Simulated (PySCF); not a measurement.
Gas-phase reaction: WO2Cl2 + 3 O = WO3 + 2 ClO

Method: PySCF energies plus ideal-gas RRHO corrections (1 bar). † marks an energy on the PBE0/def2-TZVP geometry and frequencies; other levels use their own. Open shells (unrestricted): O (multiplicity 3), ClO (multiplicity 2); the rest are closed-shell singlets. Spin-orbit splitting is ignored; it lowers the true energy and changes the entropy of O, ClO. W: scalar-relativistic def2 core potential, no spin-orbit coupling.

ωB97M-V/def2-TZVP† gives ΔH°(298 K) = -210 kJ.

Q: What do M06-2X/def2-TZVP†, r2SCAN/def2-TZVP†, PBE0/def2-TZVP give?

A: M06-2X/def2-TZVP†: -194 kJ; r2SCAN/def2-TZVP†: -253 kJ; PBE0/def2-TZVP: -221 kJ. For scale, ΔH°(298 K) is -210 kJ at this level, -217 kJ at ωB97X-V/def2-TZVP†, and runs from -1119 to -169 kJ over the 13 levels computed.
